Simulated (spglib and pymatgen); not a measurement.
A powder of NdCuSn is hexagonal.

Simulated powder pattern, Fe Kα, λ = 1.93735 Å (kinematic, ideal powder, no thermal factors, no anomalous dispersion; the 18 strongest lines at most, above 1 %, up to 2θ = 90°):

```json
[
 {"2θ (°)": "28.25", "I/Imax (%)": "5.9"},
 {"2θ (°)": "31.91", "I/Imax (%)": "12"},
 {"2θ (°)": "41.16", "I/Imax (%)": "100"},
 {"2θ (°)": "50.01", "I/Imax (%)": "62"},
 {"2θ (°)": "53.65", "I/Imax (%)": "11"},
 {"2θ (°)": "60.56", "I/Imax (%)": "2.1"},
 {"2θ (°)": "60.80", "I/Imax (%)": "7.1"},
 {"2θ (°)": "66.71", "I/Imax (%)": "25"},
 {"2θ (°)": "68.36", "I/Imax (%)": "3.4"},
 {"2θ (°)": "76.38", "I/Imax (%)": "4.1"},
 {"2θ (°)": "82.29", "I/Imax (%)": "1.9"},
 {"2θ (°)": "82.50", "I/Imax (%)": "19"},
 {"2θ (°)": "85.38", "I/Imax (%)": "5.8"},
 {"2θ (°)": "87.82", "I/Imax (%)": "25"},
 {"2θ (°)": "89.35", "I/Imax (%)": "1.8"}
]
```

### Question
Index the lines and give the lattice centring and cell parameters.

### Answer
Centring P, a = 4.5831 Å, b = 4.5831 Å, c = 7.6569 Å, α = 90.00°, β = 90.00°, γ = 120.00°. Lines: 28.25° (1 0 -1 0), 31.91° (1 0 -1 1), 41.16° (1 0 -1 2), 50.01° (1 1 -2 0), 53.65° (1 0 -1 3), 60.56° (2 0 -2 1), 60.80° (0004), 66.71° (2 0 -2 2), 68.36° (1 0 -1 4), 76.38° (2 0 -2 3), 82.29° (2 1 -3 1), 82.50° (1 1 -2 4), 85.38° (1 0 -1 5), 87.82° (2 1 -3 2), 89.35° (2 0 -2 4). The structure behind the pattern has space group P6₃mc (No. 186); the lines alone need not fix it.

Coordinates from mp-20774 of the Materials Project (computed, not measured). Worked out with spglib and pymatgen to 0.01 Å.
